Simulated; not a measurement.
Input for the program: R-CCSD(T)/cc-pVDZ on C2H6GeO (SMILES C=[CH][GeH2][OH]), a point of a torsion scan. The run froze 17 orbitals, filled d shells among them.

Input for the program:
```yaml
crystal:
  periodic: [false, false, false]
  atoms:
    - {symbol: C, position_ang: [1.79233041, -0.18231589, 0.10544664]}
    - {symbol: C, position_ang: [0.70088453, 0.24377353, -0.50651410]}
    - {symbol: Ge, position_ang: [-1.04381790, 0.41335142, 0.37076126]}
    - {symbol: O, position_ang: [-2.07466209, -0.92286461, -0.08082611]}
    - {symbol: H, position_ang: [1.78124327, -0.44491888, 1.15193732]}
    - {symbol: H, position_ang: [2.74130065, -0.28620324, -0.39995318]}
    - {symbol: H, position_ang: [0.75192295, 0.50233585, -1.55834995]}
    - {symbol: H, position_ang: [-1.75240854, 1.69390450, -0.02065086]}
    - {symbol: H, position_ang: [-0.98969974, 0.24197821, 1.85634847]}
    - {symbol: H, position_ang: [-2.27938223, -1.03909078, -1.00584131]}
basis:
  gaussian:
    orbitals: cc-pVDZ
magnetization: {spin_polarized: false}
correlation: {method: ccsd_t, electrons: outside_noble_gas}
scf: {lower_state_search: off}
```

Output:

```
WARN dft: RAYON_NUM_THREADS=1 ignored (pool sized by the plan → 1); use --threads N
Functional definition: HF
these checks for a lower state are left out or cut short: stability, starts, cluster_reference, orbital_swaps, neighbouring_geometries, increment
integrals: 0.13 GiB planned
976 factors; integrals over basis functions are off by at most 1.3e-3 eV
mean field: 0.32 GiB planned
mean field evaluation 1: about -60662.3027 eV, gradient 3.8e1 eV
mean field evaluation 2: about -60662.3870 eV, gradient 3.8e1 eV
mean field evaluation 4: about -60665.6144 eV, gradient 3.5e0 eV
mean field evaluation 8: about -60665.6545 eV, gradient 1.3e-1 eV
mean field -60665.65455042 eV, -2229.4216840704 hartree, gradient 1.1e-6 eV, S^2 0.000000; 0 other end points of the search recorded, 0 dependent functions left out
17 core orbitals not correlated
reference -60665.65455042 eV, -2229.4216840704 hartree; 12, 12 occupied and 70, 70 virtual orbitals, 976 factors
second order -15.01559951 eV of doubles, -0.00000000 eV of singles
coupled cluster: 0.31 GiB planned
cycle   1  -15.68185131 eV  change   -6.7e-1 eV  update   9.2e-2
cycle   2  -16.12282577 eV  change   -4.4e-1 eV  update   2.9e-2
cycle   3  -16.22915464 eV  change   -1.1e-1 eV  update   1.5e-2
cycle   4  -16.22808388 eV  change    1.1e-3 eV  update   3.9e-3
cycle   5  -16.22809162 eV  change   -7.7e-6 eV  update   1.6e-3
cycle   6  -16.22861769 eV  change   -5.3e-4 eV  update   4.7e-4
cycle   7  -16.22856260 eV  change    5.5e-5 eV  update   1.9e-4
cycle   8  -16.22853232 eV  change    3.0e-5 eV  update   6.1e-5
cycle   9  -16.22853900 eV  change   -6.7e-6 eV  update   2.7e-5
perturbative correction -0.46857366 eV, -0.0172197645 hartree
Total energy: -60682.35166309 eV, -2230.0352916431 hartree
Checks for a lower state left out: stability, starts, cluster_reference, orbital_swaps, neighbouring_geometries, increment
```

Self-consistency was reached.

Cost: around 7 core-seconds (rough).
